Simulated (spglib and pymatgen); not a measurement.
```
NaCaLaF6
1.0
    6.16832     0.00000     0.00000
   -3.08416     5.34192     0.00000
    0.00000     0.00000     3.78777
Na Ca La F
1 1 1 6
Direct
  0.00000   0.00000   0.00400
  0.33333   0.66667   0.25699
  0.66667   0.33333   0.74230
  0.61256   0.91703   0.75390
  0.08297   0.69553   0.75390
  0.30447   0.38744   0.75390
  0.38888   0.08089   0.24501
  0.91911   0.30799   0.24501
  0.69201   0.61112   0.24501
```

### Question
Compute the reciprocal basis b1, b2, b3 (a_i·b_j = 2π δ_ij).

### Answer
rows in 1/Å:
```
1.0186  0.5881  0.0000
0.0000  1.1762  0.0000
0.0000  0.0000  1.6588
```

Zone volume 1.987 Å⁻³.

### Question
Reduce the Γ-centred 12×12×12 Monkhorst–Pack mesh by symmetry and time reversal: how many points are left?

### Answer
302 of 1728.

Structure: Materials Project mp-1246093, relaxed with DFT. By spglib and pymatgen, symprec 0.01 Å.
